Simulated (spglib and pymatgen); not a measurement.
Simulated powder pattern, Fe Kα, λ = 1.93735 Å (kinematic, ideal powder, no thermal factors, no anomalous dispersion; the 14 strongest lines at most, above 1 %, up to 2θ = 90°):

| 2θ (°) | I/Imax (%) |
|---|---|
| 24.97 | 8.1 |
| 34.38 | 17 |
| 38.56 | 12 |
| 42.96 | 9.0 |
| 43.98 | 12 |
| 50.33 | 100 |
| 51.23 | 11 |
| 53.49 | 9.9 |
| 59.90 | 8.0 |
| 63.16 | 11 |
| 64.80 | 17 |
| 69.77 | 16 |
| 74.66 | 12 |
| 85.55 | 6.4 |

### Question
Which structure gives this pattern?
A) YbPO4, I4₁/a, origin choice 1 (No. 88), a = b = 4.8952 Å, c = 11.3932 Å, α = β = γ = 90.00°
B) Yb(FeGe)2, I4/mmm (No. 139), a = b = 3.8913 Å, c = 10.7067 Å, α = β = γ = 90.00°
C) Yb2Fe12P7, P-6 (No. 174), a = b = 8.9621 Å, c = 3.6155 Å, α = β = 90.00°, γ = 120.00°
D) Yb(FeSi)2, I4/mmm (No. 139), a = b = 3.9793 Å, c = 9.4855 Å, α = β = γ = 90.00°

### Answer
C, Yb2Fe12P7, P-6 (No. 174), a = b = 8.9621 Å, c = 3.6155 Å, α = β = 90.00°, γ = 120.00°

Other candidates: Yb(FeGe)2, DFT-relaxed, Materials Project mp-20510; Yb(FeSi)2, DFT-relaxed, Materials Project mp-2866; YbPO4, DFT-relaxed, Materials Project mp-12523.

Structure: Materials Project mp-1191755, relaxed with DFT. By spglib and pymatgen, symprec 0.01 Å.
